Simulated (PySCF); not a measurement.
Gas-phase reaction: 4 BH2Cl ⇌ 2 BHCl2 + B2H6

Energies from PySCF, thermal terms from the rigid-rotor harmonic-oscillator model, ideal gas at 1 bar. † marks an energy on the PBE0/def2-TZVP geometry and frequencies; other levels use their own. MP2 freezes the core. 6-31G* has spherical d functions here. All species are closed-shell singlets. B3LYP is the form with VWN-RPA correlation. BH2Cl: computed as isolated molecules; such fragments, hydroxides, amides, oligomers or adducts are transient or little studied in the gas. MP2 isn't extrapolated to the basis-set limit.

| level | ΔH°(298 K), kJ |
|---|---|
| B3LYP/6-31G* | -117 |
| B3LYP/def2-TZVP† | -123 |
| HF/def2-TZVP† | … |
| M06-2X/def2-TZVP† | … |
| MP2/def2-SVP† | -147 |
| PBE/def2-TZVP† | … |
| r2SCAN/def2-TZVP† | … |
| ωB97M-V/def2-TZVP† | -148 |

Q: Some entries are withheld; supply them.

A: 
- HF/def2-TZVP†, ΔH°(298 K), kJ: -49
- M06-2X/def2-TZVP†, ΔH°(298 K), kJ: -139
- PBE/def2-TZVP†, ΔH°(298 K), kJ: -172
- r2SCAN/def2-TZVP†, ΔH°(298 K), kJ: -167
